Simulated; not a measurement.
This singlet lies 1.94 eV below the relaxed triplet at the level frozen-core CCSD(T)/aug-cc-pVTZ // PBE0-D3(BJ)/def2-TZVPD.

Species: AlF$_{2}$, SMILES `[F][Al-][F]` (lower singlet) (charge -1, multiplicity 1).

Task: Give a relaxed geometry from the program with PBE0-D3(BJ)/def2-TZVPD.

Result: the end point of this relaxation (outside a Z-matrix the atoms follow the SMILES, hydrogens last).
Z-matrix (Å, degrees):
```
Al
F 1 1.7249
F 1 1.7249 2 102.00
```
